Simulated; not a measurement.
## Worked example: self-consistent single point of OsRu3 (P1, 4 atoms in the cell) in the unnamed code

Method: PBE (plane waves, PAW; the unnamed code).

Input:

Input for the unnamed code:
```yaml
crystal:
  lattice:
    - [0.000000, 3.231154, 3.231154]
    - [3.231154, 0.000000, 3.231154]
    - [3.231154, 3.231154, 0.000000]
  atoms:
    - { symbol: Os, position_ang: [0.000960, -0.016970, 0.017355] }
    - { symbol: Ru, position_ang: [3.238275, 3.292439, 3.291670] }
    - { symbol: Ru, position_ang: [1.629865, 1.614075, 1.535622] }
    - { symbol: Ru, position_ang: [4.824358, 4.803918, 4.848812] }
kpoints:
  mp_grid:
    grid: [6, 6, 6]
hamiltonian:
  xc: pbe
  pseudopotentials:
    kind: paw
scf:
  occupations:
    method: gaussian
    width: 0.272 eV
output:
  forces: true
  eigenvalues: true
  stress: true
```

Output, abridged:

```
WARN basis.ecutwfc = 420 eV, the default
WARN dft: RAYON_NUM_THREADS=1 ignored (pool sized by the plan → 1); use --threads N
Pseudopotentials: kind: paw
Pseudopotential: Os, paw, valence charge 16
Pseudopotential: Ru, paw, valence charge 16
Crystal: 4 atoms, lattice volume = 67.469 Å³
Basis set: ecut = 420 eV, 1363 PW (Γ), exchange–correlation on 64×64×64 points (8 copies of the dense FFT grid, shifted against one another)
Bands: 39, of which v1, the nominal top of the filled ones, is band 32 counted from 1 (31 counted from 0)
Symmetry: 1 space group operations
Space group: P1 (ITA 1), of the structure as read, at distance tolerance 4.1e-5 Å
k-points: 112 of 216 (time reversal used)
Initial density: superposition of atomic densities (neutral atoms: chi_scale 0, normalization atom), corrected by the library's trained network
Initial wavefunctions: pseudopotential atomic-orbital guess
Eigensolver: davidson
Functional: x = pbe(κ = 0.804, μ = 0.2195149727645171), c = pbe(β = 0.06672455060314922)
SCF iter   1: F=—  HF=-29016.951190 eV  |F-HF|=—  |Δ(HF+E_count)|=         —  Δρ=1.51e-2  dr2=3.01e-1  ethr=1.77e-3  ⟨swp⟩=4.7  Hψ=12857  notcnv=0
all-band conjugate gradients solve this SCF's bands
preconditioner: auto → Kerker (q_TF=auto, 2.704 Å⁻¹)
SCF iter   2: F=—  HF=-29016.944144 eV  |F-HF|=—  |Δ(HF+E_count)|=   7.05e-3  Δρ=7.15e-3  dr2=7.10e-2  ethr=4.70e-4  ⟨swp⟩=1.0  Hψ=5264  notcnv=0
SCF iter   3: F=—  HF=-29016.941568 eV  |F-HF|=—  |Δ(HF+E_count)|=   2.58e-3  Δρ=1.10e-3  dr2=7.88e-4  ethr=1.11e-4  ⟨swp⟩=1.0  Hψ=4369  notcnv=0
SCF iter   4: F=—  HF=-29016.941541 eV  |F-HF|=—  |Δ(HF+E_count)|=   2.75e-5  Δρ=1.70e-4  dr2=3.87e-5  ethr=1.23e-6  ⟨swp⟩=1.9  Hψ=6344  notcnv=0
SCF iter   5: F=—  HF=-29016.941541 eV  |F-HF|=—  |Δ(HF+E_count)|=   6.87e-7  Δρ=4.97e-5  dr2=1.42e-6  ethr=6.04e-8  ⟨swp⟩=1.6  Hψ=4799  notcnv=0
SCF iter   6: F=-29016.941541 eV  HF=-29016.941541 eV  |F-HF|=1.29e-8  |Δ(HF+E_count)|=   1.35e-7  Δρ=1.29e-5  dr2=5.91e-8  ethr=1.56e-10  ⟨swp⟩=5.4  Hψ=18035  notcnv=0
SCF 1 converged in 6 iterations: F = -29016.941541 eV  dr2 = 5.91e-8
SCF converged after 6 iterations
Free energy (F): -29016.941541 eV
Harris-Foulkes:  -29016.941541 eV  (|F-HF|=1.29e-8)
Internal energy: -29016.591124 eV  (E = F + TS)
E sigma→0 (E₀):  -29016.766333 eV
Entropy (-TS):   -0.350417 eV (-87.604 meV/atom)
Fermi energy:    18.717470 eV
--- Per-component energies (eV) ---
  E_band       = -537.406518
  E_kinetic    = 2081.981115
  E_local      = -5434.424733  (includes V_loc(G=0)·N_el)
  E_nonlocal   = 1029.377366
  E_hartree    = 1823.102439
  E_xc         = -827.252799
  E_vxc        = -986.602932  (∫ρ·V_xc dr)
  E_paw        = -19393.564904  (= ΣΔE_a)
  E_vpaw       = -873.933395  (= ΣTr[D̂ρ^β])
  E_aug_tail   = -0.000611  (compensation charges beyond the density's cutoff)
  E_ewald      = -8295.808999
  E_smearing   = -0.350417  (= −TS)
  E_closure    = 0.000000  (closes the sum)
  Σ components = -29016.941541   (vs F -29016.941541, Δ=0.00e0)
--- Forces (eV/Å), atoms counted from 1 ---
  atom   1  Os     0.02870938    -0.05648141     0.01945320
  atom   2  Ru     0.03662117     0.02192596    -0.04021058
  atom   3  Ru    -0.06603845     0.09227334    -0.14931828
  atom   4  Ru     0.00070773    -0.05770887     0.17008451
  max |Σ_I F_I| component: 9.01e-6 eV/Å
--- Stress (GPa, compression-positive) ---
      -30.948425       0.053516       0.010774
        0.053516     -31.377136       0.492331
        0.010774       0.492331     -31.482396
  P = ⅓ Tr σ = -31.2693 GPa (-312.693 kbar)
  The stress holds the Pulay correction. Without it, at fixed plane waves, as pw.x and ABINIT print it: P = -31.3185 GPa
--- Band table (eV; the first three rows and the last of 112) ---
  k-point 0: bands = ["-67.6102", "-54.0712", "-54.0382", "-53.8970", "-26.9798", "-26.9665", "-26.9646", "-24.1252", "-24.1085", "-24.0489", "-24.0369", "-24.0262", "-24.0188", "-23.7947", "-23.7674", "-23.7610", "11.1501", "13.7238", "13.7490", [...]
  k-point 1: bands = ["-67.6102", "-54.0683", "-54.0390", "-53.8992", "-26.9792", "-26.9671", "-26.9652", "-24.1337", "-24.1166", "-24.0690", "-24.0267", "-24.0178", "-23.9890", "-23.8110", "-23.7644", "-23.7587", "11.5314", "13.9525", "13.9736", [...]
  k-point 2: bands = ["-67.6102", "-54.0617", "-54.0411", "-53.9039", "-26.9780", "-26.9685", "-26.9665", "-24.1447", "-24.1273", "-24.0674", "-24.0154", "-24.0061", "-23.9898", "-23.8198", "-23.7606", "-23.7553", "12.5493", "14.5429", "14.5758", [...]
  k-point 111: bands = ["-67.6102", "-54.0570", "-54.0415", "-53.9083", "-26.9806", "-26.9668", "-26.9665", "-24.1596", "-24.1045", "-24.0884", "-24.0125", "-23.9956", "-23.9925", "-23.8004", "-23.7789", "-23.7533", "13.5574", "14.3481", "15.1423", [...]
```

The run converged in 6 iterations.

The starting cell was generated: these elements placed on a structure prototype, without a prior relaxation; it need not be a known phase or ordering of this composition. Its atoms were displaced at random. Spin-orbit coupling is off. Spin polarisation is off. With a pressure of about -31 GPa the cell is away from its equilibrium volume at this level. The unnamed code's pressure includes its estimate of the finite-basis (Pulay) stress.
